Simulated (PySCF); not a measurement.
Gas-phase reaction: 4 Al(CH3)2Cl = 2 Al(CH3)3 + 2 AlHCl2 + C2H4

Method: PySCF energies plus ideal-gas RRHO corrections (1 bar). † marks an energy on the PBE0/def2-TZVP geometry and frequencies; other levels use their own. 6-31G* has spherical d functions here. All species are closed-shell singlets. Methyl groups turn as free rotors in Al(CH3)2Cl, Al(CH3)3. Al(CH3)2Cl, AlHCl2: computed as isolated molecules; such fragments, hydroxides, amides, oligomers or adducts are transient or little studied in the gas. The harmonic model lacks anharmonicity and excited electronic states, which grow with temperature; levels with a mode under 35 cm⁻¹ are left out.

ΔH° and ΔS° at 298 K: HF/6-31G* 205 kJ, 112 J/K; PBE/def2-SVP 235 kJ, 111 J/K; PBE0/def2-TZVP 239 kJ, 111 J/K; r2SCAN/def2-TZVP† 240 kJ, 111 J/K; LDA/def2-TZVP† 267 kJ, 111 J/K.

**Question.** With the heat capacities included, give log10 K (1 bar) at 500, 600, 1000, 1200, 1600 K from HF/6-31G*, PBE/def2-SVP, PBE0/def2-TZVP, r2SCAN/def2-TZVP†, LDA/def2-TZVP†.

**Answer.** 
```json
[
 {"T (K)": "500", "HF/6-31G*": "-15.6", "PBE/def2-SVP": "-18.8", "PBE0/def2-TZVP": "-19.2", "r2SCAN/def2-TZVP†": "-19.3", "LDA/def2-TZVP†": "-22.1"},
 {"T (K)": "600", "HF/6-31G*": "-12.0", "PBE/def2-SVP": "-14.7", "PBE0/def2-TZVP": "-15.1", "r2SCAN/def2-TZVP†": "-15.2", "LDA/def2-TZVP†": "-17.5"},
 {"T (K)": "1000", "HF/6-31G*": "-4.9", "PBE/def2-SVP": "-6.6", "PBE0/def2-TZVP": "-6.8", "r2SCAN/def2-TZVP†": "-6.9", "LDA/def2-TZVP†": "-8.3"},
 {"T (K)": "1200", "HF/6-31G*": "-3.2", "PBE/def2-SVP": "-4.6", "PBE0/def2-TZVP": "-4.7", "r2SCAN/def2-TZVP†": "-4.8", "LDA/def2-TZVP†": "-6.0"},
 {"T (K)": "1600", "HF/6-31G*": "-1.0", "PBE/def2-SVP": "-2.0", "PBE0/def2-TZVP": "-2.2", "r2SCAN/def2-TZVP†": "-2.2", "LDA/def2-TZVP†": "-3.1"}
]
```
